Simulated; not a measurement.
This cell was written in a non-standard basis with a shifted origin.

```yaml
crystal:
  lattice:
    - [2.41997, -2.07022, -3.89192]
    - [2.28712, 3.47891, 2.82052]
    - [3.05326, 0.15496, 1.81608]
  atoms:
    - { symbol: Cd, position: [0.54060, 0.16228, 0.82484] }
    - { symbol: Se, position: [0.04060, 0.16228, 0.32484] }
```

Q: Determine the space group and list the independent atoms.

A: Cubic, point group m-3m, Pearson symbol cP2, CsCl type structure; the primitive cell holds 2 atoms. Sites, in one of the equivalent choices of origin:

Space group Pm-3m (No. 221); a = 3.5559 Å, b = 3.5559 Å, c = 3.5559 Å, α = 90.00°, β = 90.00°, γ = 90.00°

```json
[
 {"atom": "Cd", "site": "1a", "symmetry": "m-3m", "x": "0.0000", "y": "0.0000", "z": "0.0000"},
 {"atom": "Se", "site": "1b", "symmetry": "m-3m", "x": "0.5000", "y": "0.5000", "z": "0.5000"}
]
```

Cell and atoms are relaxed ones (PBE, not spin-polarised, no dispersion term). The cell is a decorated prototype, which may or may not be a known phase. Analysis: spglib and pymatgen, 0.01 Å.
